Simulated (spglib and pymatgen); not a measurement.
# Sc₂Mn₁₂P₇ in P-6

Space group P-6 (No. 174); a = 9.326 Å, b = 9.326 Å, c = 3.429 Å, α = 90.00°, β = 90.00°, γ = 120.00°

| atom | site | symmetry | x | y | z |
|---|---|---|---|---|---|
| Sc | 1a | -6.. | 0.0000 | 0.0000 | 0.0000 |
| Sc | 1f | -6.. | 0.6667 | 0.3333 | 0.5000 |
| Mn | 3j | m.. | 0.3875 | 0.2889 | 0.0000 |
| Mn | 3j | m.. | 0.1744 | 0.3903 | 0.0000 |
| Mn | 3k | m.. | 0.2832 | 0.0511 | 0.5000 |
| Mn | 3k | m.. | 0.1006 | 0.5652 | 0.5000 |
| P | 3j | m.. | 0.4604 | 0.0840 | 0.0000 |
| P | 3k | m.. | 0.2058 | 0.2479 | 0.5000 |
| P | 1c | -6.. | 0.3333 | 0.6667 | 0.0000 |

All Mn atoms are moved by 0.15 Å along [001], the rest is kept.

### Question
What space group results, and how do the sites split?

### Answer
Trigonal, point group 3 (order 3, from 6), Pearson symbol hP21. (No energy is implied.) Sites in one of the equivalent settings:

Space group P3 (No. 143); a = b = 9.3264 Å, c = 3.4292 Å, α = β = 90.00°, γ = 120.00°

| atom | site | symmetry | x | y | z |
|---|---|---|---|---|---|
| Sc | 1a | 3.. | 0.0000 | 0.0000 | 0.0000 |
| Sc | 1c | 3.. | 0.6667 | 0.3333 | 0.5000 |
| Mn | 3d | 1 | 0.3875 | 0.2889 | 0.0437 |
| Mn | 3d | 1 | 0.1744 | 0.3903 | 0.0437 |
| Mn | 3d | 1 | 0.2832 | 0.0511 | 0.5437 |
| Mn | 3d | 1 | 0.1006 | 0.5652 | 0.5437 |
| P | 3d | 1 | 0.4604 | 0.0840 | 0.0000 |
| P | 3d | 1 | 0.2058 | 0.2479 | 0.5000 |
| P | 1b | 3.. | 0.3333 | 0.6667 | 0.0000 |

Coordinates from mp-1190950 of the Materials Project (computed, not measured). Worked out with spglib and pymatgen to 0.01 Å.
